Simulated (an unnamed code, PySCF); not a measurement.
Gas-phase reaction in SMILES: F/C=C/C(F)(F)F [(E)-1,3,3,3-tetrafluoroprop-1-ene] + 5 C (CH4) → C=C (C2H4) + CC (C2H6) [ethane] + 4 CF (CH3F)
Structures are relaxed separately at B3LYP-D3(BJ)/def2-TZVP in the unnamed code, one conformer each, not searched for the lowest. Frequencies are from the unnamed code or PySCF.

Quantity: bond separation energy (enthalpy at 298 K, with B3LYP-D3(BJ) rigid-rotor harmonic-oscillator terms), in kJ/mol. Valence correlation only, unless marked. No spin-orbit coupling. Non-relativistic. CBS marks a two-point X^-3 extrapolation of the correlation energy; Hartree-Fock from the larger set. The bracket is a focal-point correction in the basis named.

Level to compare with: RI-MP2/CBS(cc-pVTZ,cc-pVQZ)+[CCSD(T)-MP2]/cc-pVTZ (unnamed code), 208.1 kJ/mol. It is a level with limits of its own, and the differences hold the functionals' basis error too.

Question: Rank these functionals by how close they come to RI-MP2/CBS(cc-pVTZ,cc-pVQZ)+[CCSD(T)-MP2]/cc-pVTZ, closest first: revPBE/def2-TZVPD (unnamed code); r2SCAN/def2-TZVPD (unnamed code); BLYP/def2-TZVPD (unnamed code); wB97X/def2-TZVPD (unnamed code).

Answer: wB97X/def2-TZVPD (range-separated hybrid, 209.0 kJ/mol, difference 0.9), revPBE/def2-TZVPD (GGA, 199.7 kJ/mol, difference -8.4), BLYP/def2-TZVPD (GGA, 189.9 kJ/mol, difference -18.2), r2SCAN/def2-TZVPD (meta-GGA, 235.7 kJ/mol, difference 27.6)
